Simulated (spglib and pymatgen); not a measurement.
Space group I4/mmm (No. 139); a = 5.6952 Å, b = 5.6952 Å, c = 7.9210 Å, α = 90.00°, β = 90.00°, γ = 90.00°

```tsv
atom	site	symmetry	x	y	z
K	4d	-4m2	0.0000	0.5000	0.2500
Co	2a	4/mmm	0.0000	0.0000	0.0000
F	8h	m.2m	0.2229	0.2229	0.0000
F	4e	4mm	0.0000	0.0000	0.2241
```

Expand the sites to the full conventional cell.

18 atoms, in fractional coordinates:

```tsv
atom	x	y	z
K	0.0000	0.5000	0.2500
K	0.0000	0.5000	0.7500
K	0.5000	0.0000	0.2500
K	0.5000	0.0000	0.7500
Co	0.0000	0.0000	0.0000
Co	0.5000	0.5000	0.5000
F	0.2229	0.2229	0.0000
F	0.2229	0.7771	0.0000
F	0.2771	0.2771	0.5000
F	0.2771	0.7229	0.5000
F	0.7229	0.2771	0.5000
F	0.7229	0.7229	0.5000
F	0.7771	0.2229	0.0000
F	0.7771	0.7771	0.0000
F	0.0000	0.0000	0.2241
F	0.0000	0.0000	0.7759
F	0.5000	0.5000	0.2759
F	0.5000	0.5000	0.7241
```

The structure is the DFT-relaxed one (GGA, GGA+U or r2SCAN) of Materials Project entry mp-1206883. Analysis: spglib and pymatgen, 0.01 Å.
